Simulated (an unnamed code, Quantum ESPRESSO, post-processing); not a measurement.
# Ballistic transmission: C2 in line between two Ga chains, part 4 of 4

How well does the junction conduct in the ballistic limit? It is: C2 in line between two Ga chains.

Quantum ESPRESSO 7.5; plane-wave DFT, PBEsol, GBRV ultrasoft pseudopotentials; cross-check by the unnamed code with PAW datasets.

So far. Step 2 (SCF with pw.x): The run needed 25 iterations to bring the estimated error under 1e-07 Ry; the largest force on any atom, held or free, is 1.21 eV/Å. Step 3 (Transmission with pwcond.x): At no point does T exceed the number of channels.

### 5. The same in the unnamed code

As a check, the same structure is run in the unnamed code.

Level of this step: plane-wave DFT, PBEsol, unnamed-code PAW (unnamed code).

File input.yaml:

```yaml
crystal:
  lattice:
    - [7.5, 0.0, 0.0]
    - [0.0, 7.5, 0.0]
    - [0.0, 0.0, 27.8868]
  atoms:
    - { symbol: Ga, position: [0.5, 0.5, 0.0] }
    - { symbol: Ga, position: [0.5, 0.5, 0.0914411119] }
    - { symbol: Ga, position: [0.5, 0.5, 0.1828822238] }
    - { symbol: Ga, position: [0.5, 0.5, 0.2743233358] }
    - { symbol: Ga, position: [0.5, 0.5, 0.3657644477] }
    - { symbol: C, position: [0.5, 0.5, 0.4320467031] }
    - { symbol: C, position: [0.5, 0.5, 0.476512185] }
    - { symbol: Ga, position: [0.5, 0.5, 0.5427944404] }
    - { symbol: Ga, position: [0.5, 0.5, 0.6342355523] }
    - { symbol: Ga, position: [0.5, 0.5, 0.7256766642] }
    - { symbol: Ga, position: [0.5, 0.5, 0.8171177762] }
    - { symbol: Ga, position: [0.5, 0.5, 0.9085588881] }
kpoints:
  mp_grid: { grid: [1, 1, 4] }
hamiltonian:
  xc: pbesol
scf:
  occupations: { method: fermi_dirac, width: 0.1 }
  convergence: { dr2_threshold: 1.0e-08 }
output:
  transmission:
    leads: [[0, 1]]
    e_range: [-2.0, 2.0]
    de: 0.05
    kmesh: [1, 1]
    reduced_basis: true
  write_potential: true
  write_density: true
  volumetric_format: npy
```

Run with:

```bash
> dft run input.yaml --threads 2 --pin off --max-ram 4096MiB --backend cpu --events-out ev --progress --plain --runs-dir out
```

Numbers of over 12 decimals in the logs are rounded to 6 here.

The log of the run:

```text
Engine: dft, aarch64-unknown-linux-gnu
Pseudopotentials: kind: paw
Pseudopotential: Ga, paw, valence charge 13, recommended cutoff 420 eV (normal), Ga.paw
Pseudopotential: C, paw, valence charge 4, recommended cutoff 420 eV (normal), C.paw
Functional definition: PBEsol
  exchange = pbesol_x
  correlation = pbesol_c
Crystal: 12 atoms, lattice volume = 1568.633 Å³
Basis set: ecut = 420 eV, 30733 PW (Γ)
Bands: 83, of which v1, the nominal top of the filled ones, is band 69 counted from 1 (68 counted from 0)
Symmetry: 16 space group operations
Space group: P4/mmm (ITA 123), of the structure as read, at distance tolerance 1.2e-4 Å
k-points: 3 of 4
Non-local potential: Ga, projectors of the file, l = 0: 2, l = 1: 2, l = 2: 3, l = 3: 1
Non-local potential: C, projectors of the file, l = 0: 2, l = 1: 2, l = 2: 1
PAW form: soft (Blöchl's): semilocal exchange-correlation on the pseudo side does not see the compensation charge
PAW frozen core: Ga, regenerated for the run's functional, and the local potential with it (the file was generated under x = pbe(κ = 0.804, μ = 0.219515), c = pbe(β = 0.066725))
PAW frozen core: C, regenerated for the run's functional, and the local potential with it (the file was generated under x = pbe(κ = 0.804, μ = 0.219515), c = pbe(β = 0.066725))
PAW one-centre angular grid: Ga, 590 points (default); XC on 64 Gauss nodes
PAW one-centre angular grid: C, 110 points (default); XC on 64 Gauss nodes
Initial density: superposition of atomic densities (neutral atoms: chi_scale 0, normalization atom), corrected by the library's trained network
Initial wavefunctions: pseudopotential atomic-orbital guess
Functional: x = pbesol(κ = 0.804, μ = 0.123457), c = pbesol(β = 0.046)
SCF iter   1: F=—  HF=-37906.035416 eV  |F-HF|=—  |Δ(HF+E_count)|=         —  Δρ=4.34e-3  dr2=7.36e0  ethr=1.77e-3  ⟨swp⟩=6.0  Hψ=868  notcnv=0
preconditioner: auto → LDOS  [metal: Δε(μ)=0.160 eV  Ē_g=13.539 eV  σ=0.100 eV  W_gap=0.38  n_scr=156 (ndim 8)  ℏωp=11.0 eV  f_vac=0.668  D(μ)=17.56/eV (n_scr^D=84)  β→1.0]
SCF iter   2: F=—  HF=-37905.856050 eV  |F-HF|=—  |Δ(HF+E_count)|=   1.79e-1  Δρ=1.95e-3  dr2=6.93e-1  ethr=1.77e-3  ⟨swp⟩=3.0  Hψ=352  notcnv=0
SCF iter   3: F=—  HF=-37905.830133 eV  |F-HF|=—  |Δ(HF+E_count)|=   2.59e-2  Δρ=6.53e-4  dr2=1.63e-2  ethr=5.02e-4  ⟨swp⟩=2.7  Hψ=347  notcnv=0
SCF iter   4: F=—  HF=-37905.828772 eV  |F-HF|=—  |Δ(HF+E_count)|=   1.36e-3  Δρ=3.50e-4  dr2=3.26e-3  ethr=1.18e-5  ⟨swp⟩=2.0  Hψ=445  notcnv=0
SCF iter   5: F=—  HF=-37905.827694 eV  |F-HF|=—  |Δ(HF+E_count)|=   1.08e-3  Δρ=1.37e-4  dr2=1.83e-3  ethr=2.37e-6  ⟨swp⟩=2.0  Hψ=462  notcnv=0
SCF iter   6: F=—  HF=-37905.827625 eV  |F-HF|=—  |Δ(HF+E_count)|=   6.90e-5  Δρ=6.28e-5  dr2=2.78e-4  ethr=1.32e-6  ⟨swp⟩=1.0  Hψ=249  notcnv=0
SCF iter   7: F=—  HF=-37905.827599 eV  |F-HF|=—  |Δ(HF+E_count)|=   2.57e-5  Δρ=2.84e-5  dr2=5.62e-5  ethr=2.01e-7  ⟨swp⟩=2.0  Hψ=308  notcnv=0
SCF iter   8: F=—  HF=-37905.827583 eV  |F-HF|=—  |Δ(HF+E_count)|=   1.60e-5  Δρ=1.88e-5  dr2=1.67e-5  ethr=4.07e-8  ⟨swp⟩=2.0  Hψ=456  notcnv=0
SCF iter   9: F=—  HF=-37905.827586 eV  |F-HF|=—  |Δ(HF+E_count)|=   2.14e-6  Δρ=7.39e-6  dr2=3.75e-6  ethr=1.21e-8  ⟨swp⟩=2.0  Hψ=458  notcnv=0
SCF iter  10: F=—  HF=-37905.827437 eV  |F-HF|=—  |Δ(HF+E_count)|=   1.49e-4  Δρ=3.46e-6  dr2=8.64e-7  ethr=2.72e-9  ⟨swp⟩=2.0  Hψ=287  notcnv=0
SCF iter  11: F=—  HF=-37905.827437 eV  |F-HF|=—  |Δ(HF+E_count)|=   6.70e-8  Δρ=9.74e-7  dr2=7.22e-8  ethr=6.26e-10  ⟨swp⟩=2.0  Hψ=308  notcnv=0
SCF iter  12: F=-37905.827437 eV  HF=-37905.827437 eV  |F-HF|=4.90e-9  |Δ(HF+E_count)|=   3.65e-9  Δρ=4.43e-7  dr2=9.36e-9  ethr=7.25e-12  ⟨swp⟩=3.7  Hψ=796  notcnv=0
SCF 1 converged in 12 iterations: F = -37905.827437 eV  dr2 = 9.36e-9
  greatest PAW one-centre occupation: 0.995 electrons in one spin orbital (limit 2), on the Ga atom at site 7 (counted from 0), in its partial waves of l = 2
transmission: 36 of 216 steps passed
transmission: 72 of 216 steps passed
[...]
transmission: 216 of 216 steps passed
WARN: The output density's exchange-correlation potential varies sharply where the density is thin. Do not read a vacuum level from v_tot or v_xc, or from such a field of the output density. On a cell that repeats whose density bears no net charge and no dipole along the vacuum's axis use v_es (v_loc + v_h of the components); under efield.dipole_correction with no amplitude use v_es + v_field, which holds any externa [...]
SCF converged after 12 iterations
Free energy (F): -37905.827437 eV
Harris-Foulkes:  -37905.827437 eV  (|F-HF|=4.90e-9)
Internal energy: -37905.170432 eV  (E = F + TS)
E sigma→0 (E₀):  -37905.498934 eV
Entropy (-TS):   -0.657004 eV (-54.750 meV/atom)
Fermi energy:    -2.045865 eV
--- Per-component energies (eV) ---
  E_band       = -1978.470457
  E_kinetic    = 1306.931987
  E_local      = -37138.100448  (includes V_loc(G=0)·N_el)
  E_nonlocal   = 4278.131942
  E_hartree    = 17143.863311
  E_xc         = -763.036885
  E_vxc        = -672.305615  (∫ρ·V_xc dr)
  E_paw        = -19635.525777  (= ΣΔE_a)
  E_vpaw       = -4040.856241  (= ΣTr[D̂ρ^β])
  E_aug_tail   = -0.001163  (compensation charges beyond the density's cutoff)
  E_ewald      = -3106.105378
  E_core_change = 8.671979  (= ΣΔE_core)
  E_smearing   = -0.657004  (= −TS)
  E_closure    = 0.000000  (closes the sum)
  Σ components = -37905.827437   (vs F -37905.827437, Δ=0.00e0)
--- Band table (eV) ---
  k-point 0: bands = [... 65 lower, -2.2593, -2.2593, -2.2146, -2.2146, -1.7996, -1.7996, -1.7681, -1.7308, ... 10 higher]
  k-point 1: bands = [... 65 lower, -2.2856, -2.2856, -2.1600, -2.1600, -1.9257, -1.9257, -1.8670, -1.5782, ... 10 higher]
  k-point 2: bands = [... 65 lower, -2.2991, -2.2991, -2.0808, -2.0808, -2.0333, -2.0333, -1.9666, -1.4041, ... 10 higher]
--- Transmission ---
  basis      : 497 plane waves across, 36 finite elements along
  points     : 1, standing for a mesh of 1 x 1
  energies   : 81 from -2.000000 to 2.000000 eV about the Fermi level, 0.050000 eV apart; the leads are filled to 0.000000 eV, and channels, transmission and decay are at 0.000000 eV
  crystal 0  : Ga1, at the sites [0, 1], period 2.5500 Å, over 25.50 Å; its Hamiltonian steps by up to 3.9 meV
    offset         : up to 0.0000 Å between an atom of the period and one for which it stands
    channels       : 3.000000e0 a spin
    conductance    : none, the energies end too early or step too widely for 300 K: set another output.transmission.e_range or a lower de, or, where they end at an eighth of basis.ecutwfc, a higher one
  junction   : crystal 0 to crystal 0, -0.58 to 24.76 Å
    transmission   : 1.865136e0 a spin
    error estimate : 5.732343e-5 a spin from the reduction of the transverse basis, at the most 1.340795e-4 at -0.250000 eV
    conductance    : none, the energies end too early or step too widely for 300 K: set another output.transmission.e_range or a lower de, or, where they end at an eighth of basis.ecutwfc, a higher one
```

Run time: 92 s. Hardware: 2 threads of Arm Neoverse V1, shared host; peak memory 2 GiB.

Read from the output:

```
free energy                                  : -37905.8274 eV
energy at zero smearing                      : -37905.4989 eV
smearing term TS                             : 0.6570 eV
Fermi energy                                 : -2.046 eV
symmetry operations                          : 16
transmission at the Fermi level, one spin    : 1.865
step of the lead's Hamiltonian over a period : 3.9 meV
```

Per spin. Transmission against energy, zero at the Fermi level:

energy (eV), transmission and a bar:
```
    -2.00       0.07 #
    -1.85       0.07 #
    -1.70       0.07 #
    -1.60       0.01 
    -1.45       0.05 #
    -1.30       0.06 #
    -1.15       0.06 #
    -1.05       0.06 #
    -0.90       0.06 #
    -0.75       0.06 #
    -0.60       0.06 #
    -0.50       0.06 #
    -0.35       0.06 #
    -0.20       1.42 #####################
    -0.05       1.84 ############################
     0.00       1.87 ############################
     0.05       1.87 ############################
     0.20       1.87 ############################
     0.35       1.87 ############################
     0.50       1.88 ############################
     0.60       1.90 ############################
     0.75       1.92 #############################
     0.90       1.95 #############################
     1.05       1.97 #############################
     1.15       1.98 ##############################
     1.30       1.99 ##############################
     1.45       2.00 ##############################
     1.60       2.01 ##############################
     1.70       2.01 ##############################
     1.85       2.01 ##############################
     2.00       2.01 ##############################
```

Per spin. Table of open channels by energy, zero at the Fermi level:

```tsv
energy (eV)	open channels
-2.00	1
-1.85	1
-1.70	1
-1.60	1
-1.45	1
-1.30	1
-1.15	1
-1.05	1
-0.90	1
-0.75	1
-0.60	1
-0.50	1
-0.35	1
-0.20	3
-0.05	3
0.00	3
0.05	3
0.20	3
0.35	3
0.50	3
0.60	3
0.75	3
0.90	3
1.05	3
1.15	3
1.30	3
1.45	3
1.60	3
1.70	3
1.85	3
2.00	3
```

The unnamed code finds T = 1.87 against pwcond's 1.94.

### 6. All levels side by side

All levels:

```tsv
step	T at the Fermi level (per spin)	conductance (G0)	r.m.s. T(E) from the first	CPU time of the step (s)	peak memory (GiB)
unnamed code	1.865	-	0	176.8	2.008
pwcond	1.944	1.944	0.02893	-	-
pwcond, changed setting	1.941	1.941	0.02769	-	-
```

Per spin. Table of transmission by energy, zero at the Fermi level:

```tsv
energy (eV)	unnamed code	pwcond	pwcond, changed setting
-2.00	0.0725	0.0703	0.0719
-1.90	0.0726	0.0709	0.0724
-1.80	0.0729	0.0718	0.0735
-1.70	0.0732	0.0733	0.0750
-1.60	0.0127	0.0637	0.0731
-1.50	0.0363	0.00141	0
-1.40	0.0585	0.0568	0.0529
-1.20	0.0631	0.0641	0.0643
-1.10	0.0633	0.0648	0.0654
-1.00	0.0632	0.0649	0.0657
-0.90	0.0628	0.0646	0.0655
-0.80	0.0623	0.0640	0.0651
-0.70	0.0617	0.0632	0.0644
-0.60	0.0610	0.0623	0.0636
-0.50	0.0603	0.0612	0.0627
-0.40	0.0595	0.0601	0.0617
-0.30	0.0587	0.0590	0.0606
-0.20	1.42	1.52	1.48
-0.10	1.80	1.86	1.85
0.00	1.87	1.94	1.94
0.10	1.87	1.91	1.91
0.20	1.87	1.86	1.87
0.30	1.87	1.85	1.85
0.40	1.87	1.86	1.86
0.50	1.88	1.88	1.88
0.60	1.90	1.90	1.90
0.70	1.91	1.91	1.91
0.80	1.93	1.92	1.92
0.90	1.95	1.93	1.92
1.00	1.96	1.94	1.94
1.10	1.97	1.96	1.95
1.20	1.98	1.99	1.98
1.40	2.00	1.98	1.98
1.50	2.00	2.00	1.99
1.60	2.01	2.00	2.00
1.70	2.01	2.01	2.01
1.80	2.01	2.01	2.01
1.90	2.01	2.01	2.01
2.00	2.01	2.01	2.01
```

### 7. By hand

G = 1.94 × 77.48 µS = 151 µS a cell, a resistance of 6.64 kΩ.

### 8. What came out

| Property | Result |
| --- | --- |
| conductance from T at the Fermi level, a cell (G₀ = 2e²/h) | 1.94 G₀ |
| lead channels per spin | 3.00 |
| the same conductance by the unnamed code | 1.87 G₀ |

**Reading.** The junction conducts 1.94 G₀ a cell at the Fermi level (PBEsol, GBRV ultrasoft). At the Fermi level the junction passes 65 % of what the leads offer. At the Fermi level pwcond and the unnamed code differ by 4.2 %, a close match. Over -2 to 2 eV, T lies between 0.0014 and 2.0 per spin. The geometry is as built, not relaxed, and the leads are short.

[Logs are printed without paths, hosts, clocks, repeated set-up lines and the standing remarks that a program may print on its own settings, such as how far it seeks lower states.]

[Hosts, paths, dates, database ids (printed as entryN), source tags and the programs' standing remarks are cut or masked in the printed files.]

[Maps of the electrostatic potential energy from the unnamed code leave out the sawtooth potential of an applied field or a dipole correction, so their vacuum need not be flat; planar profiles and work functions include it.]
